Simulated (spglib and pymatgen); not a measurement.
Sm3Dy: one structure

Data:

```xyz
8
Lattice="7.3553 0.0000 0.0000 -3.6776 6.3698 0.0000 0.0000 0.0000 5.8736" Properties=species:S:1:pos:R:3 pbc="T T T"
Sm     0.0000     2.1462     1.4684
Sm     3.6776     4.2236     4.4052
Sm     5.4966     1.0731     4.4052
Sm    -1.8189     5.2967     1.4684
Sm     1.8189     5.2967     1.4684
Sm     1.8587     1.0731     4.4052
Dy     0.0000     4.2466     4.4052
Dy     3.6776     2.1233     1.4684
```

Problem. What is the symmetry of this crystal? Give space group, standard cell and sites.

Solution. Hexagonal, point group 6/mmm, Pearson symbol hP8; the primitive cell holds 8 atoms. Sites, in one of the equivalent choices of origin:

Space group P6₃/mmc (No. 194); a = 7.355 Å, b = 7.355 Å, c = 5.874 Å, α = 90.00°, β = 90.00°, γ = 120.00°

```
atom  site  symmetry       x       y       z
----  ----  --------  ------  ------  ------
Sm      6h       mm2  0.1685  0.3369  0.2500
Dy      2d      -6m2  0.6667  0.3333  0.2500
```

The structure is the DFT-relaxed one (GGA, GGA+U or r2SCAN) of Materials Project entry mp-979355. Analysis: spglib and pymatgen, 0.01 Å.
